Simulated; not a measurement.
Eight cases of bond dissociation energy of first-row species (electronic energies, kcal/mol), geometries: B3LYP-D3(BJ)/def2-TZVP. Functionals by the program in def2-TZVPD; columns hold the difference against the high level (AFQMC by cisd_afqmc): A = CCSD(T)/CBS(cc-pVQZ,cc-pV5Z) + [CCSDT(Q) - CCSD(T)]/cc-pVQZ + [CCSDTQ - CCSDT(Q)]/cc-pVDZ + core + X2C; B = CCSD(T)/CBS(cc-pVQZ,cc-pV5Z) + [CCSDT(Q) - CCSD(T)]/cc-pVTZ + [CCSDTQ - CCSDT(Q)]/cc-pVDZ + core + X2C; C = CCSD(T)/CBS(cc-pVQZ,cc-pV5Z) + [CCSDT(Q) - CCSD(T)]/cc-pVTZ + core + X2C; D = CCSD(T)/CBS(cc-pVTZ,cc-pVQZ) + [CCSDT(Q) - CCSD(T)]/cc-pVDZ + core + X2C; E = CCSD(T)/CBS(def2-TZVPP,def2-QZVPP) + [CCSDT(Q) - CCSD(T)]/def2-QZVPP + [FCI - CCSDT(Q)]/def2-SVP. The cases were drawn at random from those of this class that have a high level and all functionals, leaving out states under which another spin lies or may lie. Left out are anions, K, Ca, elements past Kr, ionisation of Li, Na and Mg, pi-pi* triplets of linear molecules and other triplets made from a closed-shell parent. Runs that doubt their state, and full CI more than 15 mEh from coupled cluster, are set aside; a case stays where another high level and all functionals remain. AFQMC serves as high level only in triple zeta or larger, with a steady walk, a bar under 0.8 kcal/mol and agreement with other high levels or trials where they ran; where none ran, an unstable determinant or (outside 3d species) a high T1 diagnostic also bars it, so strongly correlated cases are thinned. No case was kept or dropped by the size of a functional's miss. Each difference is the functional minus the high level; affinities count positive where energy is released, gaps as the second state minus the first. Open shells are spin-unrestricted; no spin-orbit coupling. Cores are frozen in correlated methods. Rows without X2C or -DK are non-relativistic. CBS(X,Y): correlation extrapolated as X^-3, Hartree-Fock from the larger set (Q,5: extrapolated as (X+1)exp(-9√X)). A bracket is a step between two methods taken in the basis named. Functionals run without relativity, which enters their misses. '+ core + X2C': CCSD(T) terms for core correlation (cc-pwCVTZ) and scalar relativity (cc-pVTZ-DK). Full CI freezes restricted core orbitals, also for open shells; the composite that ends in it estimates full CI at the basis-set limit. Where a partner has so few electrons that a lower coupled-cluster level is exact, that level stands in. The UHF reference of C2H ([C]#C, doublet) is spin-contaminated (<S^2> up to 0.36 over the pure value in the sets run).

```tsv
case	level	value	PBE	r2SCAN	wB97M-V
C2H2O (SMILES C#CO) → C2H (SMILES [C]#C, doublet) + HO (SMILES [OH], doublet)	C	126.4	6.7	-1.9	4.3
H2O2 (SMILES OO) → HO2 (SMILES [O]O, doublet) + H (doublet)	B	93.7	-7.4	-7.0	-3.0
LiF (SMILES [Li][F]) → Li (doublet) + F (doublet)	E	137.8	-0.1	-4.0	-0.4
C3H8O (SMILES CC(C)O) → C2H5O (SMILES C[CH]O, doublet) + CH3 (SMILES [CH3], doublet)	D	93.1	-5.8	-10.3	-0.9
CH4 (methane, SMILES C) → CH3 (SMILES [CH3], doublet) + H (doublet)	A	112.5	-2.6	-4.9	-0.1
C2H5NO (SMILES CC(N)=O) → C2H3O (SMILES [C](=O)C, doublet) + NH2 (SMILES [NH2], doublet)	D	104.0	-0.7	-4.2	0.5
NH3 (SMILES N) → NH2 (SMILES [NH2], doublet) + H (doublet)	A	115.5	-2.7	-5.3	-0.9
C2H4O (acetaldehyde, SMILES CC=O) → C2H3O (SMILES C[C]=O, doublet) + H (doublet)	D	95.6	-5.0	-4.5	-0.9
```

Over these rows, PBE: mean -2.2, mean absolute 3.9, median absolute 3.9, largest -7.4; r2SCAN: mean -5.3, mean absolute 5.3, median absolute 4.7, largest -10.3; wB97M-V: mean -0.2, mean absolute 1.4, median absolute 0.9, largest +4.3 kcal/mol. PBE lies above in 1 and below in 7 of the eight.
